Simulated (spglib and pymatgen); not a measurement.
Space group Fd-3m, origin choice 1 (No. 227); a = 10.7855 Å, b = 10.7855 Å, c = 10.7855 Å, α = 90.00°, β = 90.00°, γ = 90.00°

```csv
atom,site,symmetry,x,y,z
V,16d,.-3m,0.6250,0.6250,0.6250
V,48f,2.mm,0.0000,0.0000,0.1809
Ni,32e,.3m,0.4186,0.4186,0.4186
N,16c,.-3m,0.1250,0.1250,0.1250
```

Question: Decompose the zone-centre vibrations into irreducible representations and say which are IR or Raman active.

Answer: Point group m-3m, 28 atoms in the primitive cell, 84 modes. Γ = 2A1g + 2Eg + 3T1g + 5T2g + 4A2u + 4Eu + 9T1u + 5T2u. Acoustic: T1u. IR active: 8T1u. Raman active: 2A1g + 2Eg + 5T2g. Silent: 3T1g + 4A2u + 4Eu + 5T2u. (Labels as in phonopy's character tables, standard setting.)

The structure is the DFT-relaxed one (GGA, GGA+U or r2SCAN) of Materials Project entry mp-1193390. Worked out with spglib and pymatgen to 0.01 Å.
